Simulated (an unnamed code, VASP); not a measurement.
**PbSe (Clausthalite) in two plane-wave programs**

One calculation is typed for both programs; each brings its own data sets and cutoff. How far apart do they land? The cell is taken from a series of VASP runs on this material, whose earlier steps may have relaxed, scaled or displaced it; both programs get it as it stands.

Main program and level: unnamed code; plane waves, with VASP 6.6.1 beside it; band structure at HSE06.

## 1. The starting structure

The structure is cubic, space group Fm-3m (No. 225). Conventional cell: a = 6.121 Å, b = 6.121 Å, c = 6.121 Å, α = 90.00°, β = 90.00°, γ = 90.00°. Nearest to Pb lie 6 Se at 3.06 Å. Se has 6 Pb at 3.06 Å nearest. Farther neighbours and most contacts between anions are not listed.

Structure file:

```xyz
2
Lattice="0.0000 3.0606 3.0606 3.0606 0.0000 3.0606 3.0606 3.0606 0.0000" Properties=species:S:1:pos:R:3 pbc="T T T"
Pb    0.0000    0.0000    0.0000
Se    3.0606    3.0606    3.0606
```

## 2. VASP: band structure, HSE06

Levels along a path test the potential and the projectors away from the mesh points.

Lines of VASP's logs that name or quote its potential files are left out.

The run reads the wave functions of an earlier VASP run, which isn't shown here.

INCAR

```
SYSTEM = PbSe
PREC = Accurate
ENCUT = 350
EDIFF = 1E-06
NELM = 100
ISMEAR = 0
SIGMA = 0.03
LREAL = .FALSE.
ALGO = Normal
LHFCALC = .TRUE.
AEXX = 0.25
GGA = PE
HFSCREEN = 0.2
LASPH = .TRUE.
NBANDS = 16
PRECFOCK = Fast
LORBIT = 11
LWAVE = .FALSE.
LCHARG = .FALSE.
KPAR = 4
```

POSCAR

```
PbSe
1.0
    0.0000000000      3.0606500000      3.0606500000
    3.0606500000      0.0000000000      3.0606500000
    3.0606500000      3.0606500000      0.0000000000
Pb Se
1 1
Direct
    0.0000000000      0.0000000000      0.0000000000
    0.5000000000      0.5000000000      0.5000000000
```

KPOINTS

```
Automatic mesh
0
Gamma
4 4 4
0 0 0
```

KPOINTS_OPT

```
Line mode
10
Line-mode
Reciprocal
  0.00000000   0.00000000   0.00000000 GAMMA
  0.50000000   0.00000000   0.50000000 X

  0.50000000   0.00000000   0.50000000 X
  0.50000000   0.25000000   0.75000000 W

  0.50000000   0.25000000   0.75000000 W
  0.37500000   0.37500000   0.75000000 K

  0.37500000   0.37500000   0.75000000 K
  0.00000000   0.00000000   0.00000000 GAMMA

  0.00000000   0.00000000   0.00000000 GAMMA
  0.50000000   0.50000000   0.50000000 L

  0.50000000   0.50000000   0.50000000 L
  0.62500000   0.25000000   0.62500000 U

  0.62500000   0.25000000   0.62500000 U
  0.50000000   0.25000000   0.75000000 W

  0.50000000   0.25000000   0.75000000 W
  0.50000000   0.50000000   0.50000000 L

  0.50000000   0.50000000   0.50000000 L
  0.37500000   0.37500000   0.75000000 K

  0.62500000   0.25000000   0.62500000 U
  0.50000000   0.00000000   0.50000000 X
```

The projector-augmented-wave data sets are Pb_d and Se (PBE family, release 64).

The run is started by

```console
$ mpirun -np 4 vasp_std
```

Numbers of over 12 decimals in the logs are rounded to 6 here.

Output:

```text
[banner, memory and clock lines left out]
running    4 mpi-ranks, on    1 nodes
 distrk:  each k-point on    1 cores,    4 groups
 distr:  one band on    1 cores,    1 groups

 POSCAR found type information on POSCAR PbSe
 POSCAR found :  2 types and       2 ions
 LDA part: xc-table for (Slater+PW92), standard interpolation
 found WAVECAR, reading the header
 POSCAR, INCAR and KPOINTS ok, starting setup
 FFT: planning ... GRIDC
 FFT: planning ... GRID_SOFT
 FFT: planning ... GRID
 reading WAVECAR
 the WAVECAR file was read successfully
 initial charge from wavefunction
 entering main loop
       N       E                     dE             d eps       ncg     rms          rms(c)
DAV:   1    -0.975808173917E+01   -0.97581E+01   -0.12665E+00   312   0.149E+01    0.179E+00
DAV:   2    -0.975986053167E+01   -0.17788E-02   -0.46438E-02   312   0.203E+00    0.119E+00
DAV:   3    -0.975373768518E+01    0.61228E-02   -0.87673E-03   368   0.126E+00    0.701E-01
DAV:   4    -0.975269435177E+01    0.10433E-02   -0.25504E-03   336   0.580E-01    0.404E-01
DAV:   5    -0.975250168155E+01    0.19267E-03   -0.38591E-04   344   0.239E-01    0.227E-01
DAV:   6    -0.975242362477E+01    0.78057E-04   -0.46707E-05   352   0.966E-02    0.121E-01
DAV:   7    -0.975239657123E+01    0.27054E-04   -0.16370E-05   312   0.430E-02    0.617E-02
DAV:   8    -0.975238910542E+01    0.74658E-05   -0.48252E-06   304   0.191E-02    0.310E-02
DAV:   9    -0.975238702647E+01    0.20790E-05   -0.14945E-06   280   0.101E-02    0.158E-02
DAV:  10    -0.975238639802E+01    0.62846E-06   -0.58032E-07   176   0.617E-03
   1 F= -.97523864E+01 E0= -.97523864E+01  d E =-.142297E-14
 Start KPOINTS_OPT (optional k-point list driver)
k-point batch [1-8\100]
       N       E                     dE             ncg
DAV:   1     0.198934847488E+03   -0.14600E+04      264
DAV:   2    -0.110744596869E+04   -0.13064E+04      264
DAV:   3    -0.120243405163E+04   -0.94988E+02      328
DAV:   4    -0.120524154795E+04   -0.28075E+01      312
DAV:   5    -0.120530671545E+04   -0.65167E-01      360
DAV:   6    -0.120531025053E+04   -0.35351E-02      392
DAV:   7    -0.120531032391E+04   -0.73383E-04      344
DAV:   8    -0.120531032462E+04   -0.70847E-06      272
[...]
k-point batch [97-100\100]
       N       E                     dE             ncg
DAV:   1     0.244629735256E+04   -0.20005E+04      128
DAV:   2     0.180224315107E+04   -0.64405E+03      136
DAV:   3     0.175377433910E+04   -0.48469E+02      160
DAV:   4     0.175249438864E+04   -0.12800E+01      192
DAV:   5     0.175245848307E+04   -0.35906E-01      192
DAV:   6     0.175245606129E+04   -0.24218E-02      224
DAV:   7     0.175245603707E+04   -0.24223E-04      192
DAV:   8     0.175245603687E+04   -0.19175E-06      144
```

Parts of OUTCAR (step 2):

```text
ion  position               nearest neighbor table
   1  0.000  0.000  0.000-   2 3.06   2 3.06   2 3.06   2 3.06   2 3.06   2 3.06
   2  0.500  0.500  0.500-   1 3.06   1 3.06   1 3.06   1 3.06   1 3.06   1 3.06

  LATTYP: Found a face centered cubic cell.
 ALAT       =     6.1213000000

 Subroutine GETGRP returns: Found 48 space group operations
 (whereof 48 operations were pure point group operations)

The static configuration has the point symmetry O_h .

 Found      8 irreducible k-points:

   k-points           NKPTS =      8   k-points in BZ     NKDIM =     64   number of bands    NBANDS=     16

   dimension x,y,z NGX =    28 NGY =   28 NGZ =   28
   dimension x,y,z NGXF=    56 NGYF=   56 NGZF=   56

   ENCUT  =  350.0 eV  25.72 Ry    5.07 a.u.   6.60  6.60  6.60*2*pi/ulx,y,z

   NELECT =      20.0000    total number of electrons

 k-points in reciprocal lattice and weights: Automatic mesh
   0.00000000  0.00000000  0.00000000       0.016
   0.25000000  0.00000000  0.00000000       0.125
   0.50000000  0.00000000  0.00000000       0.062
   0.25000000  0.25000000  0.00000000       0.094
   0.50000000  0.25000000  0.00000000       0.375
  -0.25000000  0.25000000  0.00000000       0.188
   0.50000000  0.50000000  0.00000000       0.047
  -0.25000000  0.50000000  0.25000000       0.094

  exchange ACFDT corr.  =         0.00000000  see jH, gK, PRB 81, 115126

 average (electrostatic) potential at core
       1 -86.5897       2 -49.1630

 E-fermi :   4.9334

 k-point     1 :       0.0000    0.0000    0.0000
  band No.  band energies     occupation
    ...
      6     -10.2720      2.00000
      7      -1.8774      2.00000
      8       2.5766      2.00000
      9       2.5766      2.00000
     10       2.5766      2.00000
     11      10.2762      0.00000
     12      10.2762      0.00000
     13      10.2762      0.00000
     14      11.9457      0.00000
     15      11.9457      0.00000
    ...

 k-point     2 :       0.2500    0.0000    0.0000
  band No.  band energies     occupation
    ...
      6      -9.7827      2.00000
      7      -3.4169      2.00000
      8       2.7482      2.00000
      9       2.7482      2.00000
     10       3.6432      2.00000
     11       7.4573      0.00000
     12       8.2662      0.00000
     13       8.2662      0.00000
     14      11.9743      0.00000
     15      13.2380      0.00000
    ...

 k-point     3 :       0.5000    0.0000    0.0000
  band No.  band energies     occupation
    ...
      6      -9.0954      2.00000
      7      -4.8500      2.00000
      8       2.9968      2.00000
      9       2.9968      2.00000
     10       4.7765      2.00000
     11       5.4978      0.00000
     12       6.9557      0.00000
     13       6.9557      0.00000
     14      14.1165      0.00000
     15      15.8371      0.00000
    ...

  energy-cutoff  :      350.00
  volume of cell :       57.34
      direct lattice vectors                 reciprocal lattice vectors
     0.000000000  3.060650000  3.060650000    -0.163363991  0.163363991  0.163363991
     3.060650000  0.000000000  3.060650000     0.163363991 -0.163363991  0.163363991
     3.060650000  3.060650000  0.000000000     0.163363991  0.163363991 -0.163363991

 POSITION                                       TOTAL-FORCE (eV/Angst)
 -----------------------------------------------------------------------------------
      0.00000      0.00000      0.00000         0.000000      0.000000      0.000000
      3.06065      3.06065      3.06065        -0.000000     -0.000000     -0.000000
 -----------------------------------------------------------------------------------
    total drift:                               -0.000002     -0.000002     -0.000004

  FREE ENERGIE OF THE ION-ELECTRON SYSTEM (eV)
  ---------------------------------------------------
  free  energy   TOTEN  =        -9.7523863980 eV

  energy  without entropy=       -9.7523863980  energy(sigma->0) =       -9.75238640

 total charge
# of ion       s       p       d       tot
------------------------------------------
    1        1.515   0.492   9.845  11.852
    2        1.475   2.389   0.016   3.879
--------------------------------------------------
tot          2.989   2.881   9.861  15.731

[... 3 further parts left out ...]
```

The k-mesh is coarse for exact exchange; levels may shift by about 0.1 eV on a finer one.

(Continued in part 2 of 2.)

[Lines on the potential files, build, host, timing and source positions are cut from VASP's logs without a mark.]

[Logs are printed without paths, hosts, clocks, repeated set-up lines and the standing remarks that a program may print on its own settings, such as how far it seeks lower states.]

[Hosts, paths, dates, database ids (printed as entryN), source tags and the programs' standing remarks are cut or masked in the printed files.]
